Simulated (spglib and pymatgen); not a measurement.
Simulated powder pattern, Fe Kα, λ = 1.93735 Å (kinematic, ideal powder, no thermal factors, no anomalous dispersion; the 14 strongest lines at most, above 1 %, up to 2θ = 90°):

| 2θ (°) | I/Imax (%) |
|---|---|
| 30.43 | 7.7 |
| 40.46 | 27 |
| 44.19 | 100 |
| 44.80 | 5.3 |
| 46.51 | 84 |
| 58.55 | 56 |
| 61.94 | 7.8 |
| 64.75 | 26 |
| 67.42 | 1.9 |
| 76.18 | 43 |
| 76.63 | 4.3 |
| 83.83 | 22 |
| 87.51 | 19 |

Task: Pick the candidate that matches the pattern.
A. Sm2CoGe2, C2/m (No. 12), a = 10.7585 Å, b = 4.2854 Å, c = 10.4229 Å, α = γ = 90.00°, β = 118.58°
B. Sm(CoGe)2, I4/mmm (No. 139), a = b = 3.9617 Å, c = 10.1680 Å, α = β = γ = 90.00°
C. Sm(FeGe)2, I4/mmm (No. 139), a = b = 3.9692 Å, c = 10.9044 Å, α = β = γ = 90.00°
D. Sm(GePd)2, I4/mmm (No. 139), a = b = 4.2944 Å, c = 10.0911 Å, α = β = γ = 90.00°

Result: B, Sm(CoGe)2, I4/mmm (No. 139), a = b = 3.9617 Å, c = 10.1680 Å, α = β = γ = 90.00°

Other candidates: Sm(GePd)2, DFT-relaxed, Materials Project mp-31491; Sm(FeGe)2, DFT-relaxed, Materials Project mp-22349; Sm2CoGe2, DFT-relaxed, Materials Project mp-1079047.

Structure: Materials Project mp-4334, relaxed with DFT. (spglib and pymatgen; tolerance 0.01 Å.)
